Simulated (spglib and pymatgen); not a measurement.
Simulated powder pattern, Co Kα, λ = 1.79026 Å (kinematic, ideal powder, no thermal factors, no anomalous dispersion; the 14 strongest lines at most, above 1 %, up to 2θ = 90°):

| 2θ (°) | I/Imax (%) |
|---|---|
| 30.66 | 12 |
| 37.33 | 100 |
| 38.31 | 39 |
| 38.63 | 30 |
| 38.74 | 64 |
| 39.56 | 17 |
| 44.64 | 28 |
| 55.54 | 34 |
| 63.72 | 18 |
| 65.12 | 12 |
| 66.08 | 18 |
| 67.69 | 24 |
| 69.05 | 12 |
| 78.42 | 25 |

Task: Which structure gives this pattern?
(A) Zr3N4, Pnma (No. 62), a = 9.8018 Å, b = 3.2836 Å, c = 10.8241 Å, α = β = γ = 90.00°
(B) ZrO2, Pbca (No. 61), a = 5.0981 Å, b = 10.0931 Å, c = 5.2714 Å, α = β = γ = 90.00°
(C) Si3N4, P31c (No. 159), a = b = 7.7522 Å, c = 5.6189 Å, α = β = 90.00°, γ = 120.00°
(D) Hf3N4, I-43d (No. 220), a = b = c = 6.7151 Å, α = β = γ = 90.00°

Result: A, Zr3N4, Pnma (No. 62), a = 9.8018 Å, b = 3.2836 Å, c = 10.8241 Å, α = β = γ = 90.00°

Other candidates: Hf3N4, DFT-relaxed, Materials Project mp-11660; Si3N4, DFT-relaxed, Materials Project mp-2245; ZrO2, DFT-relaxed, Materials Project mp-1190186.

Structure: Materials Project mp-277, relaxed with DFT. Worked out with spglib and pymatgen to 0.01 Å.
